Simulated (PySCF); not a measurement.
Gas-phase reaction: 2 SnF2 + O2 = Sn2O2 + 4 F

Method: PySCF energies plus ideal-gas RRHO corrections (1 bar). † marks an energy on the PBE0/def2-TZVP geometry and frequencies; other levels use their own. CCSD(T) freezes the core. Open shells (unrestricted): O2 (multiplicity 3), F (multiplicity 2, electronic degeneracy 6); the rest are closed-shell singlets. Spin-orbit splitting is ignored; it lowers the true energy and changes the entropy of F. Sn: scalar-relativistic def2 core potential, no spin-orbit coupling. Sn2O2: computed as isolated molecules; such fragments, hydroxides, amides, oligomers or adducts are transient or little studied in the gas. CCSD(T) isn't extrapolated to the basis-set limit; its ΔH°(298 K) is 1023.6 kJ in def2-SVP and 1060.3 kJ in def2-TZVPP. The harmonic model lacks anharmonicity and excited electronic states, which grow with temperature; levels with a mode under 35 cm⁻¹ are left out.

| level | ΔE electronic, kJ | ΔH°(298 K), kJ | ΔS°(298 K), J/K | ΔG°(600 K), kJ |
|---|---|---|---|---|
| CCSD(T)/def2-SVP† | 1028 | 1024 | 187 | 909 |
| HF/def2-TZVP† | 710 | 705 | 187 | 591 |
| PBE0/def2-TZVP | 1130 | 1125 | 187 | 1011 |
| r2SCAN/def2-TZVP† | 1159 | 1155 | 187 | 1040 |
| LDA/def2-TZVP† | 1425 | 1421 | 187 | 1306 |
| ωB97X-V/def2-TZVP† | 1154 | 1149 | 187 | 1035 |
ΔH° is lowest at HF/def2-TZVP† and highest at LDA/def2-TZVP†. No reference value is set beside these.
